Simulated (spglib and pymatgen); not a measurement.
# Sm3Cu3Sb4 in I-43d

Space group I-43d (No. 220); a = b = c = 9.6633 Å, α = β = γ = 90.00°

```csv
atom,site,symmetry,x,y,z
Sm,12b,-4..,0.1250,0.5000,0.2500
Cu,12a,-4..,0.0000,0.2500,0.3750
Sb,16c,.3.,0.1709,0.1709,0.1709
```

### Question
What layers does a cut along (001) meet, and what is the surface unit cell?

### Answer
Surface mesh 9.663 Å × 9.663 Å, angle 90.0°, area 93.38 Å². The stacking repeats (up to a lateral shift) every 4.832 Å. Layers (atoms within 0.1 Å grouped), per mesh:

```
layer  height (Å)    atoms  gap to next (Å)
-----  ----------  -------  ---------------
1            0.00      Sb2             0.44
2            0.44    Cu Sm             0.44
3            0.89      Sb2             0.76
4            1.65  Cu2 Sm2             0.76
5            2.42      Sb2             0.44
6            2.86    Cu Sm             0.44
7            3.30      Sb2             0.76
8            4.07  Cu2 Sm2             0.76
```

Coordinates from mp-1188666 of the Materials Project (computed, not measured). By spglib and pymatgen, symprec 0.01 Å.
